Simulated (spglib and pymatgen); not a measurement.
# Sr₃La(NiO₄)₂: a form to analyse

```cif
data_La2Ni4O16Sr6
_chemical_formula_sum 'Sr6 La2 Ni4 O16'
_space_group_name_H-M_alt 'Amm2'
_space_group_IT_number 38
_space_group_name_Hall 'A 2 -2'
_cell_length_a 5.48005
_cell_length_b 5.47893
_cell_length_c 12.39084
_cell_angle_alpha 90.000
_cell_angle_beta 90.000
_cell_angle_gamma 90.000
loop_
_atom_site_label
_atom_site_type_symbol
_atom_site_symmetry_multiplicity
_atom_site_Wyckoff_symbol
_atom_site_fract_x
_atom_site_fract_y
_atom_site_fract_z
_atom_site_occupancy
Sr1 Sr 2 a 0.00000 0.00000 0.35863 1
Sr2 Sr 2 a 0.00000 0.00000 0.63900 1
Sr3 Sr 2 b 0.50000 0.50000 0.64184 1
La1 La 2 b 0.50000 0.50000 0.36132 1
Ni1 Ni 2 b 0.50000 0.50000 0.00281 1
Ni2 Ni 2 a 0.00000 0.00000 0.00171 1
O1 O 8 f 0.25485 0.25494 0.49684 1
O2 O 2 a 0.00000 0.00000 0.15857 1
O3 O 2 b 0.50000 0.50000 0.16719 1
O4 O 2 b 0.50000 0.50000 0.84154 1
O5 O 2 a 0.00000 0.00000 0.84001 1
```

List the strongest reflections for neutron radiation (λ = 1.5401 Å).

Simulated powder pattern, neutron, λ = 1.5401 Å (kinematic, ideal powder, no thermal factors, coherent scattering alone; the 30 strongest lines at most, above 1 %, up to 2θ = 90°):

```json
[
 {"2θ (°)": "14.28", "d (Å)": "6.195", "I/Imax (%)": "40", "hkl": "(002)"},
 {"2θ (°)": "24.04", "d (Å)": "3.698", "I/Imax (%)": "15", "hkl": "(111)"},
 {"2θ (°)": "31.63", "d (Å)": "2.826", "I/Imax (%)": "24", "hkl": "(113)"},
 {"2θ (°)": "32.64", "d (Å)": "2.740", "I/Imax (%)": "26", "hkl": "(200)"},
 {"2θ (°)": "32.65", "d (Å)": "2.739", "I/Imax (%)": "26", "hkl": "(020)"},
 {"2θ (°)": "35.79", "d (Å)": "2.506", "I/Imax (%)": "5.8", "hkl": "(202)"},
 {"2θ (°)": "35.80", "d (Å)": "2.505", "I/Imax (%)": "5.8", "hkl": "(022)"},
 {"2θ (°)": "43.29", "d (Å)": "2.088", "I/Imax (%)": "34", "hkl": "(115)"},
 {"2θ (°)": "43.79", "d (Å)": "2.065", "I/Imax (%)": "41", "hkl": "(006)"},
 {"2θ (°)": "44.08", "d (Å)": "2.052", "I/Imax (%)": "47", "hkl": "(204)+(024)"},
 {"2θ (°)": "46.84", "d (Å)": "1.937", "I/Imax (%)": "100", "hkl": "(220)"},
 {"2θ (°)": "49.22", "d (Å)": "1.849", "I/Imax (%)": "16", "hkl": "(222)"},
 {"2θ (°)": "55.67", "d (Å)": "1.649", "I/Imax (%)": "22", "hkl": "(026)+(206)"},
 {"2θ (°)": "57.62", "d (Å)": "1.598", "I/Imax (%)": "8.4", "hkl": "(313)"},
 {"2θ (°)": "57.63", "d (Å)": "1.598", "I/Imax (%)": "8.4", "hkl": "(133)"},
 {"2θ (°)": "59.63", "d (Å)": "1.549", "I/Imax (%)": "13", "hkl": "(008)"},
 {"2θ (°)": "65.67", "d (Å)": "1.420", "I/Imax (%)": "18", "hkl": "(315)"},
 {"2θ (°)": "65.68", "d (Å)": "1.420", "I/Imax (%)": "18", "hkl": "(135)"},
 {"2θ (°)": "66.05", "d (Å)": "1.413", "I/Imax (%)": "84", "hkl": "(226)"},
 {"2θ (°)": "68.40", "d (Å)": "1.370", "I/Imax (%)": "28", "hkl": "(400)"},
 {"2θ (°)": "68.41", "d (Å)": "1.370", "I/Imax (%)": "28", "hkl": "(040)"},
 {"2θ (°)": "77.87", "d (Å)": "1.225", "I/Imax (%)": "13", "hkl": "(420)"},
 {"2θ (°)": "77.88", "d (Å)": "1.225", "I/Imax (%)": "13", "hkl": "(240)"},
 {"2θ (°)": "79.07", "d (Å)": "1.210", "I/Imax (%)": "35", "hkl": "(228)"},
 {"2θ (°)": "84.50", "d (Å)": "1.145", "I/Imax (%)": "13", "hkl": "(335)"},
 {"2θ (°)": "84.83", "d (Å)": "1.142", "I/Imax (%)": "31", "hkl": "(406)"},
 {"2θ (°)": "84.85", "d (Å)": "1.141", "I/Imax (%)": "31", "hkl": "(046)"},
 {"2θ (°)": "85.04", "d (Å)": "1.139", "I/Imax (%)": "18", "hkl": "(424)"},
 {"2θ (°)": "85.05", "d (Å)": "1.139", "I/Imax (%)": "18", "hkl": "(244)"},
 {"2θ (°)": "86.01", "d (Å)": "1.129", "I/Imax (%)": "18", "hkl": "(2 0 10)+(0 2 10)"}
]
```

Coordinates from mp-1218450 of the Materials Project (computed, not measured). Worked out with spglib and pymatgen to 0.01 Å.
